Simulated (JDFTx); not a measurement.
```yaml
surface: VPt(100), Pt outermost, slab composition V2Pt3
bulk: VPt, P4/mmm, lattice of mp-2678 (not re-optimised)
slab: 5 atoms in 5 planes, 1x1, 5.3 Å between the outermost planes
in-plane cell: 2.686 × 3.893 Å, 10.46 Å²
cell_height: 21.4 Å
sampling: 8×6×1 k mesh, Fermi smearing 0.01 Ha, no spin polarisation
```

Whether this polymorph is the ambient one wasn't checked. Neither spin polarisation nor a larger cell was tried.

Profiles through the double layer of this slab, charged, in linear PCM (GLSSA13), water, 0.5 M NaCl; PBE, GBRV ultrasoft potentials, plane waves to 20/100 Ha, JDFTx (a modified build). z is the height above the outermost atoms, φ the plane-averaged electrostatic potential energy of an electron (zero in the bulk liquid), ρ_b the bound charge of solvent and ions, s the cavity shape function (0 in the solid, 1 in the liquid).

```
z (Å)  n (e/Å³)     s  φ (eV)  ρ_b (10⁻³ e/Å³)
-----  --------  ----  ------  ---------------
0.89     0.2072  0.00  -0.047             0.04
1.34     0.0571  0.00  -0.106             1.27
1.79     0.0185  0.01   0.128             5.56
2.23     0.0064  0.12   0.107             6.70
2.68     0.0023  0.57   0.080             3.08
3.12     0.0008  0.96   0.072             1.01
3.57     0.0003  1.00   0.065             0.37
4.01     0.0001  1.00   0.058             0.15
4.46     0.0000  1.00   0.053             0.06
4.91     0.0000  1.00   0.047             0.03
5.35     0.0000  1.00   0.043             0.02
5.80     0.0000  1.00   0.039             0.01
6.24     0.0000  1.00   0.035             0.01
6.69     0.0000  1.00   0.031             0.01
7.14     0.0000  1.00   0.028             0.01
7.58     0.0000  1.00   0.026             0.01
```

Question: Is the electrode positively or negatively charged, and roughly by how much?

Answer: Negatively: σ = -13.1 μC/cm² per face. The liquid's bound charge is of the opposite sign overall, and far from the surface φ decays with the screening length (4.3 Å).
